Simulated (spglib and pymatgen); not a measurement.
CuAsSe: one structure

```
CELL_PARAMETERS angstrom
     11.74171     0.00000     0.00000
      0.00000     3.93416     0.00000
      0.00000     0.00000     5.56717
ATOMIC_POSITIONS crystal
  Cu 0.83216 0.25000 0.08820
  Cu 0.16784 0.75000 0.91180
  Cu 0.66784 0.75000 0.58820
  Cu 0.33216 0.25000 0.41180
  As 0.98456 0.25000 0.35978
  As 0.01544 0.75000 0.64022
  As 0.51544 0.75000 0.85978
  As 0.48456 0.25000 0.14022
  Se 0.66712 0.25000 0.34229
  Se 0.33288 0.75000 0.65771
  Se 0.83288 0.75000 0.84229
  Se 0.16712 0.25000 0.15771
```

Question: Compute the reciprocal basis b1, b2, b3 (a_i·b_j = 2π δ_ij).

Answer: rows in 1/Å:
```
0.5351  0.0000  0.0000
0.0000  1.5971  0.0000
0.0000  0.0000  1.1286
```

Zone volume 0.9645 Å⁻³.

Question: How many irreducible k-points remain of a Γ-centred 4×12×8 mesh, with time reversal?

Answer: 105 of 384.

The structure is the DFT-relaxed one (GGA, GGA+U or r2SCAN) of Materials Project entry mp-1102382. Worked out with spglib and pymatgen to 0.01 Å.
